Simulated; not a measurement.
**Slip systems of Os (hcp)**

All values below come from PBE (plane waves to 420 eV, PAW).

Tilted periodic cells with one fault, atoms relaxed along the normal alone, height of the stack held; peaks read from 12 or 18 points a line.

Spin-orbit coupling is left out.

| plane, cut and direction | highest fault energy (J/m²) |
|---|---|
| prismatic {10-10}, gap 1.59 Å, along 1/3<11-20> | … |
| prismatic {10-10}, gap 0.80 Å, along 1/3<11-20> | 3.75 |
| prismatic {10-10}, gap 1.59 Å, along 1/3<11-23> | 3.54 |
| pyramidal I {10-11}, gap 1.74 Å, along 1/3<11-23> | 2.82 |
| pyramidal I {10-11}, gap 0.35 Å, along 1/3<11-20> | … |

**Question.** Complete the blanks.

**Answer.** 
- prismatic {10-10}, gap 1.59 Å, along 1/3<11-20>, highest fault energy (J/m²): 1.62
- pyramidal I {10-11}, gap 0.35 Å, along 1/3<11-20>, highest fault energy (J/m²): 2.28
